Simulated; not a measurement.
# Fermi-contact shifts in LiV2P2HO9

Aim: the shifts that the unpaired electrons of V give to the NMR lines of 7Li, 31P and 1H in LiV2P2HO9 at 320 K.

Calculated with an electronic-structure code; DFT, PBEsol+U, plane-wave PAW, default files (PAW set soft_2), collinear spin, scalar-relativistic.

## 1. The starting structure

Symmetry: P2_1/m, No. 11, monoclinic system. The conventional cell has a = 6.478 Å, b = 6.780 Å, c = 8.756 Å, α = 90.00°, β = 108.57°, γ = 90.00°. Nearest to V lie 6 O at 1.90 to 2.12 Å. V has 6 O at 1.93 to 2.23 Å nearest. Nearest to P lie 4 O at 1.50 to 1.62 Å. Nearest to P lie 4 O at 1.53 to 1.58 Å. O has 1 P at 1.54 Å and 1 V at 2.03 Å and 1 Li at 2.21 Å nearest. O has 1 P at 1.54 Å and 1 H at 1.57 Å and 1 Li at 1.99 Å nearest. Farther neighbours and most contacts between anions are not listed.

The cell is a computed entry of the Materials Project; it need not be the form that is stable at ambient conditions. The atoms were relaxed beforehand at this level of theory at fixed cell, with all moments parallel.

## 2. All moments parallel

The hyperfine field is read from the state with all V moments parallel, which stands for the saturated paramagnet. A Hubbard U holds the open shell closer to the ion than the plain functional does, which changes how much spin reaches the ligands.

The input, input.yaml:

```yaml
crystal:
  lattice:
    - [6.478204, 0.0, 0.0]
    - [0.0, 6.779621, 0.0]
    - [-2.788764, 0.0, 8.299836]
  atoms:
    - { symbol: V, position: [0.5, 0.0, 0.0], spin: 2.0 }
    - { symbol: V, position: [0.5, 0.5, 0.0], spin: 2.0 }
    - { symbol: V, position: [0.4706828626, 0.75, 0.2902899218], spin: 2.0 }
    - { symbol: V, position: [0.5293171374, 0.25, 0.7097100782], spin: 2.0 }
    - { symbol: P, position: [0.9156616938, 0.75, 0.1974218249] }
    - { symbol: P, position: [0.5823503821, 0.25, 0.3398351424] }
    - { symbol: P, position: [0.4176496179, 0.75, 0.6601648576] }
    - { symbol: P, position: [0.0843383062, 0.25, 0.8025781751] }
    - { symbol: O, position: [0.8219110777, 0.5611179859, 0.1030780678] }
    - { symbol: O, position: [0.8219110777, 0.9388820141, 0.1030780678] }
    - { symbol: O, position: [0.8318144101, 0.25, 0.3828254179] }
    - { symbol: O, position: [0.8329011872, 0.75, 0.3536553189] }
    - { symbol: O, position: [0.8397448512, 0.25, 0.7429433433] }
    - { symbol: O, position: [0.4171145222, 0.75, 0.0603938586] }
    - { symbol: O, position: [0.4871864203, 0.0626832483, 0.2335391404] }
    - { symbol: O, position: [0.4871864203, 0.4373167517, 0.2335391404] }
    - { symbol: O, position: [0.5090327909, 0.75, 0.5192696065] }
    - { symbol: O, position: [0.4909672091, 0.25, 0.4807303935] }
    - { symbol: O, position: [0.5128135797, 0.9373167517, 0.7664608596] }
    - { symbol: O, position: [0.5128135797, 0.5626832483, 0.7664608596] }
    - { symbol: O, position: [0.5828854778, 0.25, 0.9396061414] }
    - { symbol: O, position: [0.1602551488, 0.75, 0.2570566567] }
    - { symbol: O, position: [0.1670988128, 0.25, 0.6463446811] }
    - { symbol: O, position: [0.1681855899, 0.75, 0.6171745821] }
    - { symbol: O, position: [0.1780889223, 0.0611179859, 0.8969219322] }
    - { symbol: O, position: [0.1780889223, 0.4388820141, 0.8969219322] }
    - { symbol: Li, position: [0.1074273132, 0.75, 0.8260524469] }
    - { symbol: Li, position: [0.8925726868, 0.25, 0.1739475531] }
    - { symbol: H, position: [0.0367445911, 0.25, 0.5379300651] }
    - { symbol: H, position: [0.9632554089, 0.75, 0.4620699349] }
magnetization:
  spin_polarized: true
kpoints:
  mp_grid: { grid: [4, 4, 3] }
scf:
  lower_state_search: "off"
  occupations: { method: fermi_dirac, width: 0.02 }
hamiltonian:
  xc: pbesol
  hubbard: [{ species: V, l: d, u_eff: 3.25 }]
output:
  efg:
    contact_densities: true
    quadrupole_moments_barn: { V: -0.052, O: -0.02558, Li: -0.0401, H: 0.00285783 }
  forces: false
  write_density: true
  write_potential: true
  elf: true
  volumetric_format: npy
```

Launch:

```sh
dft run input.yaml --threads 4 --pin off --max-ram 16384MiB --backend cpu --events-out ev --progress --plain --runs-dir out
```

Numbers of over 12 decimals in the logs are rounded to 6 here.

The program printed:

```text
[a pick of lines, long numbers rounded; other set-up, energy and force rows are left out]
Functional definition: PBEsol
Crystal: 30 atoms, lattice volume = 364.527 Å³
Basis set: ecut = 420 eV, 7135 PW (Γ)
Symmetry: 4 space group operations
Magnetic group: BNS 11.50 (UNI 57), of the structure as read, at distance tolerance 7.1e-5 Å
k-points: 21 of 48
Functional: x = pbesol(κ = 0.804, μ = 0.123457), c = pbesol(β = 0.046)
SCF iter   1: F=—  HF=-25065.433074 eV  |F-HF|=—  |Δ(HF+E_count)|=         —  Δρ=1.32e-1 (↑1.32e-1 ↓7.69e-2)  dr2=3.26e2  dr2_m=3.86e0  M=10.245 μB ∫|m|=12.968 μB  β_m=1.00  ethr=3.10e-3  ⟨swp⟩=6.8  Hψ=23530  notcnv=0  defer=229
preconditioner: auto → Kerker (q_TF=auto, 2.443 Å⁻¹)  [metal: Δε(μ)=0.002 eV  Ē_g=12.797 eV  σ=0.020 eV  W_gap=0.02  n_scr=98 (ndim 8)  ℏωp=24.0 eV  f_vac=0.104  D(μ)=28.30/eV (n_scr^D=322)]
SCF iter   2: F=—  HF=-25049.321628 eV  |F-HF|=—  |Δ(HF+E_count)|=    1.61e1  Δρ=6.57e-2 (↑6.57e-2 ↓4.20e-2)  dr2=3.73e1  dr2_m=2.37e0  M=8.000 μB ∫|m|=9.647 μB  β_m=0.30  ethr=3.10e-3  ⟨swp⟩=3.9  Hψ=11551  notcnv=0  defer=909
SCF iter   3: F=—  HF=-25046.202380 eV  |F-HF|=—  |Δ(HF+E_count)|=    3.12e0  Δρ=5.98e-2 (↑5.98e-2 ↓2.60e-2)  dr2=3.95e1  dr2_m=2.88e0  M=8.000 μB ∫|m|=10.053 μB  β_m=0.30  ethr=3.10e-3  ⟨swp⟩=3.0  Hψ=10692  notcnv=0  defer=936
SCF iter   4: F=—  HF=-25044.798028 eV  |F-HF|=—  |Δ(HF+E_count)|=    1.40e0  Δρ=4.12e-2 (↑4.12e-2 ↓1.84e-2)  dr2=1.43e1  dr2_m=1.20e0  M=8.000 μB ∫|m|=9.950 μB  β_m=0.30  ethr=3.10e-3  ⟨swp⟩=3.5  Hψ=13026  notcnv=0  defer=937
SCF iter   5: F=—  HF=-25043.827807 eV  |F-HF|=—  |Δ(HF+E_count)|=   9.70e-1  Δρ=2.74e-2 (↑2.74e-2 ↓1.51e-2)  dr2=7.07e0  dr2_m=4.92e-1  M=8.000 μB ∫|m|=9.913 μB  β_m=0.30  ethr=3.10e-3  ⟨swp⟩=3.4  Hψ=10380  notcnv=0  defer=937
SCF iter   6: F=—  HF=-25043.758197 eV  |F-HF|=—  |Δ(HF+E_count)|=   6.96e-2  Δρ=5.99e-2 (↑5.99e-2 ↓7.57e-3)  dr2=2.65e1  dr2_m=2.76e0  M=8.000 μB ∫|m|=9.427 μB  β_m=0.30  ethr=3.10e-3  ⟨swp⟩=4.2  Hψ=12459  notcnv=0  defer=996
SCF iter   7: F=—  HF=-25043.056772 eV  |F-HF|=—  |Δ(HF+E_count)|=   7.01e-1  Δρ=2.85e-2 (↑2.85e-2 ↓7.91e-3)  dr2=8.30e0  dr2_m=5.10e-1  M=8.000 μB ∫|m|=9.379 μB  β_m=0.30  ethr=3.10e-3  ⟨swp⟩=3.3  Hψ=9268  notcnv=0  defer=986
SCF iter   8: F=—  HF=-25043.006783 eV  |F-HF|=—  |Δ(HF+E_count)|=   5.00e-2  Δρ=2.65e-2 (↑2.65e-2 ↓6.23e-3)  dr2=2.70e0  dr2_m=7.37e-1  M=8.000 μB ∫|m|=9.377 μB  β_m=0.30  ethr=3.10e-3  ⟨swp⟩=3.8  Hψ=9151  notcnv=0  defer=977
SCF iter   9: F=—  HF=-25043.204579 eV  |F-HF|=—  |Δ(HF+E_count)|=   1.98e-1  Δρ=1.18e-2 (↑1.18e-2 ↓5.32e-3)  dr2=3.59e-1  dr2_m=1.99e-1  M=8.000 μB ∫|m|=9.318 μB  β_m=0.30  ethr=1.44e-3  ⟨swp⟩=3.9  Hψ=8742  notcnv=0  defer=994
SCF iter  10: F=—  HF=-25043.508756 eV  |F-HF|=—  |Δ(HF+E_count)|=   3.04e-1  Δρ=7.68e-3 (↑7.68e-3 ↓5.19e-3)  dr2=1.22e-1  dr2_m=1.15e-1  M=8.000 μB ∫|m|=9.240 μB  β_m=0.30  ethr=1.91e-4  ⟨swp⟩=3.5  Hψ=8301  notcnv=0  defer=1004
[...]
preconditioner: auto → Resta (q_TF=auto, 2.443 Å⁻¹)  ε∞=4.0  [insulator: Δε(μ)=0.703 eV  Ē_g=13.798 eV  σ=0.020 eV  W_gap=1.00  n_scr=98 (ndim 8)  ℏωp=24.0 eV  f_vac=0.190  D(μ)=0.00/eV (n_scr^D=0)  ε∞_Penn≈4.0]
[...]
SCF iter  31: F=—  HF=-25044.453711 eV  |F-HF|=—  |Δ(HF+E_count)|=   7.03e-4  Δρ=2.23e-4 (↑2.23e-4 ↓3.21e-5)  dr2=7.42e-5  dr2_m=4.07e-5  M=8.000 μB ∫|m|=8.612 μB  β_m=0.66  ethr=9.81e-9  ⟨swp⟩=3.7  Hψ=13737  notcnv=0  defer=1072
SCF iter  32: F=—  HF=-25044.453753 eV  |F-HF|=—  |Δ(HF+E_count)|=   4.20e-5  Δρ=2.52e-4 (↑2.52e-4 ↓1.15e-5)  dr2=7.99e-5  dr2_m=5.35e-5  M=8.000 μB ∫|m|=8.611 μB  β_m=0.83  ethr=9.81e-9  ⟨swp⟩=2.4  Hψ=9431  notcnv=0  defer=1071
SCF iter  33: F=—  HF=-25044.453944 eV  |F-HF|=—  |Δ(HF+E_count)|=   1.91e-4  Δρ=1.44e-4 (↑1.44e-4 ↓1.69e-5)  dr2=2.45e-5  dr2_m=1.78e-5  M=8.000 μB ∫|m|=8.609 μB  β_m=0.92  ethr=9.81e-9  ⟨swp⟩=2.1  Hψ=8286  notcnv=0  defer=1071
SCF iter  34: F=—  HF=-25044.453985 eV  |F-HF|=—  |Δ(HF+E_count)|=   4.09e-5  Δρ=7.11e-5 (↑7.11e-5 ↓1.29e-5)  dr2=8.85e-6  dr2_m=4.05e-6  M=8.000 μB ∫|m|=8.606 μB  β_m=0.81  ethr=9.81e-9  ⟨swp⟩=3.1  Hψ=11444  notcnv=0  defer=1071
SCF iter  35: F=—  HF=-25044.454019 eV  |F-HF|=—  |Δ(HF+E_count)|=   3.42e-5  Δρ=4.09e-5 (↑4.09e-5 ↓1.61e-5)  dr2=4.89e-6  dr2_m=1.13e-6  M=8.000 μB ∫|m|=8.606 μB  β_m=0.65  ethr=4.71e-9  ⟨swp⟩=2.0  Hψ=8398  notcnv=0  defer=1071
SCF iter  36: F=—  HF=-25044.454030 eV  |F-HF|=—  |Δ(HF+E_count)|=   1.09e-5  Δρ=2.63e-5 (↑2.63e-5 ↓5.50e-6)  dr2=1.64e-6  dr2_m=5.58e-7  M=8.000 μB ∫|m|=8.606 μB  β_m=0.69  ethr=2.60e-9  ⟨swp⟩=2.1  Hψ=8448  notcnv=0  defer=1071
SCF iter  37: F=—  HF=-25044.454055 eV  |F-HF|=—  |Δ(HF+E_count)|=   2.52e-5  Δρ=1.19e-5 (↑1.19e-5 ↓6.96e-6)  dr2=8.72e-7  dr2_m=9.89e-8  M=8.000 μB ∫|m|=8.607 μB  β_m=0.83  ethr=8.71e-10  ⟨swp⟩=3.2  Hψ=11343  notcnv=0  defer=1071
SCF iter  38: F=—  HF=-25044.454062 eV  |F-HF|=—  |Δ(HF+E_count)|=   6.00e-6  Δρ=9.16e-6 (↑9.16e-6 ↓5.18e-6)  dr2=5.27e-7  dr2_m=4.49e-8  M=8.000 μB ∫|m|=8.607 μB  β_m=0.89  ethr=4.64e-10  ⟨swp⟩=3.0  Hψ=11151  notcnv=0  defer=1071
SCF iter  39: F=—  HF=-25044.454062 eV  |F-HF|=—  |Δ(HF+E_count)|=   5.32e-7  Δρ=5.22e-6 (↑5.22e-6 ↓3.90e-6)  dr2=2.00e-7  dr2_m=1.29e-8  M=8.000 μB ∫|m|=8.607 μB  β_m=0.89  ethr=2.81e-10  ⟨swp⟩=2.2  Hψ=8327  notcnv=0  defer=1071
[...]
electrostatic potential = -618.117357 V   contact ρ = 2140.980509 e/Å³   contact ρ_s (e/Å³): all electrons -0.070451, valence -0.072963
  atom  13  O  V_zz =   +10.606921   η = 0.1606   by run symmetry: allowed   C_q = -6.5606 MHz
            electrostatic potential = -619.265614 V   contact ρ = 2141.349230 e/Å³   contact ρ_s (e/Å³): all electrons -0.259578, valence -0.260201
  atom  14  O  V_zz =    -1.256907   η = 0.9298   by run symmetry: allowed   C_q = +0.7774 MHz
            electrostatic potential = -619.387976 V   contact ρ = 2142.958143 e/Å³   contact ρ_s (e/Å³): all electrons -0.276816, valence -0.366374
  atom  15  O  V_zz =    +9.143683   η = 0.8244   by run symmetry: allowed   C_q = -5.6556 MHz
            electrostatic potential = -619.217287 V   contact ρ = 2142.186954 e/Å³   contact ρ_s (e/Å³): all electrons -0.075221, valence -0.076292
  atom  16  O  V_zz =    +9.143683   η = 0.8244   by run symmetry: allowed   C_q = -5.6556 MHz
            electrostatic potential = -619.217287 V   contact ρ = 2142.186954 e/Å³   contact ρ_s (e/Å³): all electrons -0.075221, valence -0.076292
  atom  17  O  V_zz =    +9.956537   η = 0.2488   by run symmetry: allowed   C_q = -6.1583 MHz
            electrostatic potential = -619.565291 V   contact ρ = 2141.827738 e/Å³   contact ρ_s (e/Å³): all electrons -0.114481, valence -0.111436
  atom  18  O  V_zz =    +9.956537   η = 0.2488   by run symmetry: allowed   C_q = -6.1583 MHz
            electrostatic potential = -619.565291 V   contact ρ = 2141.827738 e/Å³   contact ρ_s (e/Å³): all electrons -0.114481, valence -0.111436
  atom  19  O  V_zz =    +9.143683   η = 0.8244   by run symmetry: allowed   C_q = -5.6556 MHz
            electrostatic potential = -619.217287 V   contact ρ = 2142.186954 e/Å³   contact ρ_s (e/Å³): all electrons -0.075221, valence -0.076292
  atom  20  O  V_zz =    +9.143683   η = 0.8244   by run symmetry: allowed   C_q = -5.6556 MHz
            electrostatic potential = -619.217287 V   contact ρ = 2142.186954 e/Å³   contact ρ_s (e/Å³): all electrons -0.075221, valence -0.076292
  atom  21  O  V_zz =    -1.256907   η = 0.9298   by run symmetry: allowed   C_q = +0.7774 MHz
            electrostatic potential = -619.387976 V   contact ρ = 2142.958143 e/Å³   contact ρ_s (e/Å³): all electrons -0.276816, valence -0.366374
  atom  22  O  V_zz =   +10.606921   η = 0.1606   by run symmetry: allowed   C_q = -6.5606 MHz
            electrostatic potential = -619.265614 V   contact ρ = 2141.349230 e/Å³   contact ρ_s (e/Å³): all electrons -0.259578, valence -0.260201
  atom  23  O  V_zz =   -12.879894   η = 0.5912   by run symmetry: allowed   C_q = +7.9665 MHz
            electrostatic potential = -618.117357 V   contact ρ = 2140.980509 e/Å³   contact ρ_s (e/Å³): all electrons -0.070451, valence -0.072963
  atom  24  O  V_zz =    +9.359359   η = 0.5472   by run symmetry: allowed   C_q = -5.7890 MHz
            electrostatic potential = -619.827476 V   contact ρ = 2142.591687 e/Å³   contact ρ_s (e/Å³): all electrons +0.016428, valence +0.015205
  atom  25  O  V_zz =    +9.087855   η = 0.5211   by run symmetry: allowed   C_q = -5.6210 MHz
            electrostatic potential = -619.198772 V   contact ρ = 2142.448033 e/Å³   contact ρ_s (e/Å³): all electrons -0.068928, valence -0.071177
  atom  26  O  V_zz =    +9.087855   η = 0.5211   by run symmetry: allowed   C_q = -5.6210 MHz
            electrostatic potential = -619.198772 V   contact ρ = 2142.448033 e/Å³   contact ρ_s (e/Å³): all electrons -0.068928, valence -0.071177
  atom  27  Li V_zz =    +0.257456   η = 0.1341   by run symmetry: allowed   C_q = -0.2496 MHz
            electrostatic potential = -166.443454 V   contact ρ = 92.810633 e/Å³   contact ρ_s (e/Å³): all electrons -0.002455, valence -0.002442
  atom  28  Li V_zz =    +0.257456   η = 0.1341   by run symmetry: allowed   C_q = -0.2496 MHz
            electrostatic potential = -166.443454 V   contact ρ = 92.810633 e/Å³   contact ρ_s (e/Å³): all electrons -0.002455, valence -0.002442
  atom  29  H  V_zz =    +1.788163   η = 0.2074   by run symmetry: allowed   C_q = +0.1236 MHz
            electrostatic potential = -36.118410 V   contact ρ = 2.301896 e/Å³   contact ρ_s (e/Å³): all electrons -0.002584, valence -0.002594
  atom  30  H  V_zz =    +1.788163   η = 0.2074   by run symmetry: allowed   C_q = +0.1236 MHz
            electrostatic potential = -36.118410 V   contact ρ = 2.301896 e/Å³   contact ρ_s (e/Å³): all electrons -0.002584, valence -0.002594
--- Band table (eV; the first three rows and the last of 42) ---
  k-point 0 ↑: bands = ["-60.2806", "-60.2802", "-59.7524", "-59.7489", "-39.4824", "-39.4824", "-34.3972", "-34.3965", "-34.3219", "-34.3107", "-33.9218", "-33.9095", "-33.9082", "-33.8471", "-33.8449", "-33.8292", "-33.4172", "-33.3983", "-16.9387", "-16.8668", "-16.0797", "-16.0288", "-14.9240", "-14.8663", "-14.1941", "-14.1614", "-14.1355", "-13.9975", "-13.7035", "-13.6872", "-13.6859", "-13.6405", "-13.4846",  [...]
  k-point 1 ↑: bands = ["-60.2807", "-60.2802", "-59.7524", "-59.7489", "-39.4824", "-39.4824", "-34.3972", "-34.3965", "-34.3220", "-34.3105", "-33.9219", "-33.9095", "-33.9082", "-33.8471", "-33.8449", "-33.8292", "-33.4172", "-33.3983", "-16.9198", "-16.8813", "-16.0735", "-16.0488", "-14.9086", "-14.8673", "-14.1753", "-14.1611", "-14.1311", "-13.9976", "-13.7925", "-13.6847", "-13.6734", "-13.6433", "-13.4503",  [...]
  k-point 2 ↑: bands = ["-60.2806", "-60.2803", "-59.7519", "-59.7495", "-39.4824", "-39.4824", "-34.3971", "-34.3966", "-34.3200", "-34.3121", "-33.9213", "-33.9164", "-33.8922", "-33.8482", "-33.8462", "-33.8365", "-33.4147", "-33.4014", "-16.9259", "-16.8750", "-16.0714", "-16.0352", "-14.9152", "-14.8745", "-14.1903", "-14.1704", "-14.1074", "-14.0095", "-13.7533", "-13.7198", "-13.6765", "-13.6599", "-13.4235",  [...]
  k-point 20 ↓: bands = ["-58.3525", "-58.3525", "-57.8745", "-57.8745", "-39.4824", "-39.4824", "-32.7734", "-32.7734", "-32.6943", "-32.6943", "-32.3166", "-32.3166", "-32.2607", "-32.2607", "-31.4510", "-31.4510", "-31.0025", "-31.0025", "-16.8588", "-16.8588", "-16.0358", "-16.0358", "-14.9270", "-14.9270", "-14.2337", "-14.2337", "-14.0383", "-14.0383", "-13.7252", "-13.7252", "-13.6291", "-13.6291", "-13.3815", [...]
Occupation matrices written to <dir>
[key lines of the parts left out:]
SCF converged after 40 iterations
Magnetization: 8.0000 μB (98.0000 up, 90.0000 down)
Free energy (F): -25044.454062 eV
Fermi energy:    5.628441 eV
```

Wall time 5.3 min (4 threads of Arm Neoverse N1, shared host); peak memory 2.5 GiB.

The cell holds 8.00 μB on 4 V, so S = 1.00. The contact field is B = (2μ₀/3) μB ρ_s, 7.769 T for 1 e/Å³, and A_iso = γB/(2πS) sums over all ions. The valence part leaves out the polarisation of the shells that the files keep in the core (H has none; for Li and Na most or all inner electrons count as valence):

```csv
site,atom,atoms in cell,links to V,field (T),valence part (T),A_iso (MHz)
Li,27,2,3 V through links of 90 to 91° (4) and 136° (1),-0.0191,-0.0190,-0.316
P(1),5,2,"4 V through links of 113° (1), 126° (2) and 169° (1)",-0.316,-0.298,-5.45
P(2),6,2,5 V through links of 127 to 133° (4) and 151° (1),1.68,1.65,29.1
H,29,2,1 V through links of 135° (1),-0.0201,-0.0202,-0.855
O(1),9,4,bonded to 1 V at 2.03 Å,-0.536,-0.553,3.09
O(2),11,2,no V within 3.2 Å,0.128,0.118,-0.737
O(3),12,2,bonded to 1 V at 2.23 Å,-0.547,-0.567,3.16
O(4),13,2,bonded to 1 V at 1.94 Å,-2.02,-2.02,11.6
O(5),14,2,bonded to 3 V at 1.90 to 1.93 Å,-2.15,-2.85,12.4
O(6),15,4,bonded to 2 V at 2.12 to 2.19 Å,-0.584,-0.593,3.37
O(7),17,2,bonded to 1 V at 1.94 Å,-0.889,-0.866,5.14
```

Spin density in the ac plane at fractional y = 0.250, with atoms of V and P and O and Li and H within 0.2 Å of it.

Ten even steps from '0' (-0.1 e/Å³) to '9' (2.0 e/Å³), each cell a mean:
```
000000000000000000
000000000000000000
000000000000000000
000000000000000000
000000000000000000
000000000331000000
000000003981000000
000000003740000000
000000000100000000
000000000000000000
000000000000000000
000000000000000000
000000000000000000
000000000000000000
000000000000000000
000000000000000000
000000000000000000
000000000000000000
000000000000000000
000000000000000000
000000000000000000
000000000000000000
000000000000000000
000000000000000000
```
Columns run along a (6.5 Å), rows up along c (8.8 Å). Atoms in or near the plane, at fractional coordinates: V at (0.53, 0.71), P at (0.58, 0.34), P at (0.08, 0.80), O at (0.83, 0.38), O at (0.84, 0.74), O at (0.49, 0.48), O at (0.58, 0.94), O at (0.17, 0.65), Li at (0.89, 0.17), H at (0.04, 0.54).

(Part 1 of 2 ends here.)

[Logs are printed without paths, hosts, clocks, repeated set-up lines and the standing remarks that a program may print on its own settings, such as how far it seeks lower states.]

[Hosts, paths, dates, database ids (printed as entryN), source tags and the programs' standing remarks are cut or masked in the printed files.]
